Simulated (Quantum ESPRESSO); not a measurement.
Computed results, one entry a study.

```
E(M) of AlFe2
1.0
     4.13492    0.00000    0.00000
    -2.06746    3.58095    0.00000
     0.00000    0.00000    2.55220
Al Fe
1 2
Direct
  0.00000 0.00000 0.00000
  0.33333 0.66667 0.50000
  0.66667 0.33333 0.50000
# method: PBE; plane waves with GBRV 1.5 PBE potentials, no spin-orbit coupling (and 1 further level or step)
# program: Quantum ESPRESSO 7.5
# settings of one run: GBRV 1.5 PBE, potential files Al: al_pbe_v1.uspp.F.UPF, Fe: fe_pbe_v1.5.uspp.F.UPF, cutoff 544.23 eV, 10×10×10 k-mesh, 28 bands, fermi-dirac occupations, smearing width 0.1 eV, collinear spin, SCF threshold 6.00e-9, starting moments 0 2.8 2.8 μB
# cost: 13 runs, 4.9 min in all on 2 MPI ranks of Intel Xeon 6975P-C (Granite Rapids), shared host (the runs of this entry)
# notes: The run is spin-polarised, with a total moment of 4.53 μB a cell (absolute 4.86). All runs start parallel; opposed orders may lie lower.
# moment of the free run: 4.53 μB a cell
# energy at zero total moment: 611 meV a cell over the lowest
# ΔE/ΔM² from the lowest point to 4.89 and to 4.28 μB: 179 and 140 meV/μB²
```

[Logs and program files are shortened in this print: banners, set-up blocks, solver, clock and traceback lines can be left out without a mark of their own.]

[Logs are printed without paths, hosts, clocks, repeated set-up lines and the standing remarks that a program may print on its own settings, such as how far it seeks lower states.]

[Hosts, paths, dates, database ids (printed as entryN), source tags and the programs' standing remarks are cut or masked in the printed files.]

[Where a cell is said to come from a database of computed structures, the database is the Materials Project.]
